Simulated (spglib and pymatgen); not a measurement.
Nd₂BC in C2/m

Space group C2/m (No. 12); a = 13.311 Å, b = 3.680 Å, c = 9.572 Å, α = 90.00°, β = 131.33°, γ = 90.00°

| atom | site | symmetry | x | y | z |
|---|---|---|---|---|---|
| Nd | 4i | m | 0.2077 | 0.0000 | 0.6188 |
| Nd | 4i | m | 0.4415 | 0.0000 | 0.1408 |
| B | 4i | m | 0.0745 | 0.0000 | 0.1076 |
| C | 4i | m | 0.1270 | 0.0000 | 0.3022 |

Q: What layers does a cut along (001) meet, and what is the surface unit cell?

A: Surface mesh 3.680 Å × 6.905 Å, angle 105.5°, area 24.49 Å². The stacking repeats (up to a lateral shift) every 7.188 Å. Layers (atoms within 0.1 Å grouped), per mesh:

```csv
layer,height (Å),atoms,gap to next (Å)
1,0.00,Nd,0.57
2,0.57,C,1.16
3,1.73,Nd,0.24
4,1.97,B,1.55
5,3.51,B,0.24
6,3.75,Nd,1.16
7,4.91,C,0.57
8,5.48,Nd,1.71
```

Coordinates from mp-864790 of the Materials Project (computed, not measured). Analysis: spglib and pymatgen, 0.01 Å.
